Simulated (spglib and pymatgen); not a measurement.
**Y₂GeRh₃ structure problem**

An unreduced description of a crystal follows.

```yaml
crystal:
  lattice:
    - [6.13471, 4.37981, -0.41854]
    - [-10.86216, 4.63113, 0.49213]
    - [-4.09923, 0.11878, 3.01165]
  atoms:
    - { symbol: Ge, position: [0.02643, 0.09540, 0.01228] }
    - { symbol: Ge, position: [0.52643, 0.59540, 0.01228] }
    - { symbol: Rh, position: [0.52643, 0.59540, 0.51228] }
    - { symbol: Rh, position: [0.27643, 0.84540, 0.51228] }
    - { symbol: Rh, position: [0.77643, 0.84540, 0.01228] }
    - { symbol: Rh, position: [0.27643, 0.34540, 0.01228] }
    - { symbol: Rh, position: [0.77643, 0.34540, 0.51228] }
    - { symbol: Rh, position: [0.02643, 0.09540, 0.51228] }
    - { symbol: Y, position: [0.02643, 0.72475, 0.01228] }
    - { symbol: Y, position: [0.52643, 0.22475, 0.01228] }
    - { symbol: Y, position: [0.52643, 0.96605, 0.01228] }
    - { symbol: Y, position: [0.02643, 0.46605, 0.01228] }
```

Question: Find the space group, the conventional cell and the occupied Wyckoff positions.

Answer: Trigonal, point group -3m, Pearson symbol hR6; the primitive cell holds 6 atoms. Sites, in one of the equivalent choices of origin:

Space group R-3m, hexagonal axes (No. 166); a = b = 5.5772 Å, c = 11.8185 Å, α = β = 90.00°, γ = 120.00°

| atom | site | symmetry | x | y | z |
|---|---|---|---|---|---|
| Y | 6c | 3m | 0.0000 | 0.0000 | 0.3707 |
| Ge | 3a | -3m | 0.0000 | 0.0000 | 0.0000 |
| Rh | 9d | .2/m | 0.5000 | 0.5000 | 0.5000 |

Structure: Materials Project mp-10214, relaxed with DFT. Analysis: spglib and pymatgen, 0.01 Å.
